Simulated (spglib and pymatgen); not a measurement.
Simulated powder pattern, Cu Kα1, λ = 1.54056 Å (kinematic, ideal powder, no thermal factors, no anomalous dispersion; the 14 strongest lines at most, above 1 %, up to 2θ = 90°):

| 2θ (°) | I/Imax (%) |
|---|---|
| 23.77 | 29 |
| 26.11 | 32 |
| 26.21 | 20 |
| 29.27 | 17 |
| 32.73 | 25 |
| 35.91 | 44 |
| 37.33 | 65 |
| 41.06 | 100 |
| 42.45 | 21 |
| 44.80 | 39 |
| 49.38 | 27 |
| 63.87 | 19 |
| 68.86 | 22 |
| 82.41 | 13 |

Problem. Which structure gives this pattern?
A) HfSi2, Cmcm (No. 63), a = 3.6468 Å, b = 14.5919 Å, c = 3.6486 Å, α = β = γ = 90.00°
B) HfAs2, Pnma (No. 62), a = 6.7947 Å, b = 3.6883 Å, c = 8.9602 Å, α = β = γ = 90.00°
C) HfGe2, Cmcm (No. 63), a = 3.7861 Å, b = 14.9757 Å, c = 3.7528 Å, α = β = γ = 90.00°
D) AlAs, F-43m (No. 216), a = b = c = 5.6758 Å, α = β = γ = 90.00°

Solution. B, HfAs2, Pnma (No. 62), a = 6.7947 Å, b = 3.6883 Å, c = 8.9602 Å, α = β = γ = 90.00°

Other candidates: HfGe2, DFT-relaxed, Materials Project mp-13683; HfSi2, DFT-relaxed, Materials Project mp-1069; AlAs, DFT-relaxed, Materials Project mp-2172.

Structure: Materials Project mp-29646, relaxed with DFT. By spglib and pymatgen, symprec 0.01 Å.
